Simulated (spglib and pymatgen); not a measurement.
Total pair distribution g(r) of the ideal crystal, all pairs weighted alike, broadened by a Gaussian of σ = 0.08 Å:

(r (Å), g(r)): (1.5, 0.00); (1.6, 0.03); (1.7, 0.41); (1.8, 1.22); (1.9, 1.01); (2.0, 0.37); (2.1, 0.84); (2.2, 1.46); (2.3, 1.23); (2.4, 1.04); (2.5, 1.36); (2.6, 1.51); (2.7, 2.18); (2.8, 1.86); (2.9, 0.60); (3.0, 0.52); (3.1, 0.76); (3.2, 0.37); (3.3, 0.36); (3.4, 0.58); (3.5, 0.80); (3.6, 0.86); (3.7, 1.31); (3.8, 1.46); (3.9, 1.23); (4.0, 0.97); (4.1, 0.80); (4.2, 0.65); (4.3, 0.89); (4.4, 1.17); (4.5, 1.65); (4.6, 1.65); (4.7, 1.17); (4.8, 0.95); (4.9, 0.55); (5.0, 0.32); (5.1, 0.60); (5.2, 1.06); (5.3, 1.30); (5.4, 1.57); (5.5, 1.72); (5.6, 1.07); (5.7, 0.78); (5.8, 0.61); (5.9, 0.71); (6.0, 1.29)

Q: Pick the candidate that matches the pair distribution.
A. In6WO12, R-3, hexagonal axes (No. 148), a = b = 9.5350 Å, c = 8.9694 Å, α = β = 90.00°, γ = 120.00°
B. Bi2WO6, Aea2 (No. 41), a = 5.4871 Å, b = 16.5525 Å, c = 5.4934 Å, α = β = γ = 90.00°
C. Na2W4O13, P-1 (No. 2), a = 3.8519 Å, b = 8.3307 Å, c = 8.4198 Å, α = 95.66°, β = 103.09°, γ = 90.41°
D. Bi2TeO6, Cmce (No. 64), a = 5.3722 Å, b = 16.6139 Å, c = 5.3831 Å, α = β = γ = 90.00°

A: B, Bi2WO6, Aea2 (No. 41), a = 5.4871 Å, b = 16.5525 Å, c = 5.4934 Å, α = β = γ = 90.00°

Other candidates: In6WO12, DFT-relaxed, Materials Project mp-20099; Na2W4O13, DFT-relaxed, Materials Project mp-27248; Bi2TeO6, DFT-relaxed, Materials Project mp-27251.

The structure is the DFT-relaxed one (GGA, GGA+U or r2SCAN) of Materials Project entry mp-23329. By spglib and pymatgen, symprec 0.01 Å.
